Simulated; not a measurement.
CH3FGe, SMILES `[CH3][Ge][F]` (excited triplet) (charge 0, multiplicity 3). This triplet is an excited state, 2.02 eV above the relaxed singlet at the level frozen-core CCSD(T)/cc-pVTZ // B3LYP-D3(BJ)/def2-TZVP.

Level of theory: BLYP/cc-pVTZ // B3LYP-D3(BJ)/def2-TZVP run with an electronic-structure code.

Input for the program:
```yaml
crystal:
  periodic: [false, false, false]
  atoms:
    - { symbol: C, position_ang: [-0.687602, 0.025971, 0.015613] }
    - { symbol: Ge, position_ang: [1.192645, -0.369652, 0.741248] }
    - { symbol: F, position_ang: [2.390964, 0.093747, -0.481658] }
    - { symbol: H, position_ang: [-0.781401, -0.555377, -0.897689] }
    - { symbol: H, position_ang: [-1.389625, -0.292672, 0.780186] }
    - { symbol: H, position_ang: [-0.724981, 1.097983, -0.1577] }
basis:
  gaussian: { orbitals: cc-pVTZ }
hamiltonian:
  xc: blyp
magnetization:
  spin_polarized: true
  initial_magnetization: 2
```

Output:

```
Functional definition: BLYP
847 factors; their error is unknown
mean field evaluation 1: about -60311.6747 eV, gradient 5.3e1 eV
mean field evaluation 2: about -60273.6120 eV, gradient 1.0e2 eV
mean field evaluation 4: about -60321.9991 eV, gradient 1.6e1 eV
mean field evaluation 8: about -60323.0383 eV, gradient 3.6e-2 eV
mean field evaluation 16: about -60323.0221 eV, gradient 4.9e-5 eV
mean field -60323.02210172 eV, -2216.8301738252 hartree, gradient 1.1e-5 eV, S^2 2.002152; 0 other end points of the search recorded, 0 dependent functions left out
reference -60323.02238591 eV, -2216.8301842689 hartree; 26, 24 occupied and 119, 121 virtual orbitals, 847 factors
Total energy: -60323.02238591 eV, -2216.8301842689 hartree
```
